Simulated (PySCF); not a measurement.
Si(Cl)2(Br)(Me) (CH3BrCl2Si), SMILES Br[Si](Cl)(Cl)C. Atoms are numbered in the order given.

```xyz
8

C     -0.7929    -2.1227     0.0000
Si    -0.4854    -0.2917     0.0000
Cl    -1.3271     0.5780    -1.6701
Cl    -1.3271     0.5780     1.6701
Br     1.6926     0.1327     0.0000
H     -0.3457    -2.5798    -0.8960
H     -0.3457    -2.5798     0.8960
H     -1.8764    -2.3194     0.0000
```

Geometry optimised at TPSSh-D3(BJ)/def2-SVP.

These are PBE/def2-TZVP (PySCF) values and carry that method's errors.

Symmetry labels are those of the subgroup Cs that the program uses (full group Cs).

Computed valence orbital energies around the gap with their symmetry:
```
orbital  symmetry  energy (eV)
-------  --------  -----------
HOMO−7         A'        -9.85
HOMO−6         A'        -9.69
HOMO−5         A'        -8.51
HOMO−4         A"        -8.39
HOMO−3         A"        -7.98
HOMO−2         A'        -7.92
HOMO−1         A'        -7.51
HOMO           A"        -7.41
LUMO           A'        -1.36
LUMO+1         A'        -0.28
LUMO+2         A"        -0.27
LUMO+3         A'         0.28
```
